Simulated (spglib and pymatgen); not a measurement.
Simulated powder pattern, Cu Kα, λ = 1.54184 Å (kinematic, ideal powder, no thermal factors, no anomalous dispersion; the 14 strongest lines at most, above 1 %, up to 2θ = 90°):

| 2θ (°) | I/Imax (%) |
|---|---|
| 15.00 | 10 |
| 26.13 | 25 |
| 30.26 | 12 |
| 37.29 | 100 |
| 40.40 | 42 |
| 43.33 | 71 |
| 46.10 | 6.8 |
| 51.30 | 20 |
| 62.95 | 40 |
| 69.35 | 12 |
| 75.50 | 31 |
| 77.51 | 13 |
| 79.50 | 12 |
| 85.41 | 12 |

Question: Pick the candidate that matches the pattern.
A) Dy2(Ga3Ir)3, Cmcm (No. 63), a = 12.9675 Å, b = 7.5153 Å, c = 9.4439 Å, α = β = γ = 90.00°
B) Dy2Ge5Ir3, Ibam (No. 72), a = 10.2781 Å, b = 11.8276 Å, c = 6.0322 Å, α = β = γ = 90.00°
C) Dy4Ge6Rh7, Im-3m (No. 229), a = b = c = 8.3448 Å, α = β = γ = 90.00°
D) Dy4Ge6Ir7, Im-3m (No. 229), a = b = c = 8.3529 Å, α = β = γ = 90.00°

Answer: D, Dy4Ge6Ir7, Im-3m (No. 229), a = b = c = 8.3529 Å, α = β = γ = 90.00°

Other candidates: Dy2Ge5Ir3, DFT-relaxed, Materials Project mp-1190128; Dy4Ge6Rh7, DFT-relaxed, Materials Project mp-1181515; Dy2(Ga3Ir)3, DFT-relaxed, Materials Project mp-1213136.

Structure: Materials Project mp-1105803, relaxed with DFT. Analysis: spglib and pymatgen, 0.01 Å.
